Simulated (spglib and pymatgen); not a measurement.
Space group Cmcm (No. 63); a = 4.5024 Å, b = 17.1399 Å, c = 7.3265 Å, α = β = γ = 90.00°

```csv
atom,site,symmetry,x,y,z
Sr,4c,m2m,0.0000,0.1212,0.2500
In,8f,m..,0.0000,0.3099,0.0502
In,4c,m2m,0.0000,0.0761,0.7500
In,4b,2/m..,0.0000,0.5000,0.0000
Ni,4c,m2m,0.0000,0.2249,0.7500
```

Problem. List all atoms of the conventional cell.

Solution. 24 atoms, in fractional coordinates:

```
atom       x       y       z
----  ------  ------  ------
Sr    0.0000  0.1212  0.2500
Sr    0.0000  0.8788  0.7500
Sr    0.5000  0.3788  0.7500
Sr    0.5000  0.6212  0.2500
In    0.0000  0.3099  0.0502
In    0.0000  0.3099  0.4498
In    0.0000  0.6901  0.5502
In    0.0000  0.6901  0.9498
In    0.5000  0.1901  0.5502
In    0.5000  0.1901  0.9498
In    0.5000  0.8099  0.0502
In    0.5000  0.8099  0.4498
In    0.0000  0.0761  0.7500
In    0.0000  0.9239  0.2500
In    0.5000  0.4239  0.2500
In    0.5000  0.5761  0.7500
In    0.0000  0.5000  0.0000
In    0.0000  0.5000  0.5000
In    0.5000  0.0000  0.0000
In    0.5000  0.0000  0.5000
Ni    0.0000  0.2249  0.7500
Ni    0.0000  0.7751  0.2500
Ni    0.5000  0.2751  0.2500
Ni    0.5000  0.7249  0.7500
```

Structure: Materials Project mp-20479, relaxed with DFT. (spglib and pymatgen; tolerance 0.01 Å.)
